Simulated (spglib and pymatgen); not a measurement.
Simulated powder pattern, Cu Kα, λ = 1.54184 Å (kinematic, ideal powder, no thermal factors, no anomalous dispersion; the 14 strongest lines at most, above 1 %, up to 2θ = 90°):

```csv
2θ (°),I/Imax (%)
23.03,40
24.03,100
24.34,54
29.18,71
30.02,67
31.56,46
32.21,74
32.26,51
32.59,58
33.20,42
34.58,46
40.89,47
41.01,42
57.72,48
```

Question: To which candidate does the pattern belong?
A) Cu2As2O7, C2/c (No. 15), a = 7.3270 Å, b = 8.2157 Å, c = 9.8650 Å, α = γ = 90.00°, β = 111.78°
B) Cu4As2O9, P-1 (No. 2), a = 6.4069 Å, b = 7.6702 Å, c = 8.2534 Å, α = 98.74°, β = 112.44°, γ = 97.88°
C) Li(CuO)2, Pnma (No. 62), a = 5.6653 Å, b = 2.8485 Å, c = 12.3573 Å, α = β = γ = 90.00°
D) Cu5(AsO5)2, P-1 (No. 2), a = 5.1338 Å, b = 6.2541 Å, c = 6.2838 Å, α = 100.60°, β = 96.44°, γ = 95.15°

Answer: B, Cu4As2O9, P-1 (No. 2), a = 6.4069 Å, b = 7.6702 Å, c = 8.2534 Å, α = 98.74°, β = 112.44°, γ = 97.88°

Other candidates: Cu2As2O7, DFT-relaxed, Materials Project mp-554298; Cu5(AsO5)2, DFT-relaxed, Materials Project mp-1105463; Li(CuO)2, DFT-relaxed, Materials Project mp-18162.

Structure: Materials Project mp-559159, relaxed with DFT. Worked out with spglib and pymatgen to 0.01 Å.
